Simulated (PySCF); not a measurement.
Ge(H)2(Me)(OH) (CH6GeO), SMILES [OH][GeH2][CH3]. Geometry optimised at B3LYP-D3(BJ)/def2-SVP. One conformer was computed; it need not be the lowest.

Question: Give the equilibrium geometry at B3LYP-D3(BJ)/def2-SVP (PySCF confirms it by a frequency run) as bond lengths and angles. (The exact figures need the calculation; the answer reports its results.)

Answer: This is not unique; one that fits is 
Atoms: Ge1 C2 O3 H4 H5 H6 H7 H8 H9. Bond lengths (Å): Ge1–C2 1.961, Ge1–O3 1.796, Ge1–H4 1.539, Ge1–H5 1.551, C2–H6 1.101, C2–H7 1.101, C2–H8 1.100, O3–H9 0.966. Angles (°): C2–Ge1–O3 110.7, C2–Ge1–H4 111.5, C2–Ge1–H5 110.4, O3–Ge1–H4 103.5, O3–Ge1–H5 109.7, H4–Ge1–H5 110.8, Ge1–C2–H6 110.8, Ge1–C2–H7 110.1, Ge1–C2–H8 110.0, H6–C2–H7 108.4, H6–C2–H8 108.7, H7–C2–H8 108.8, Ge1–O3–H9 112.7.
Charge 0, spin multiplicity 1.
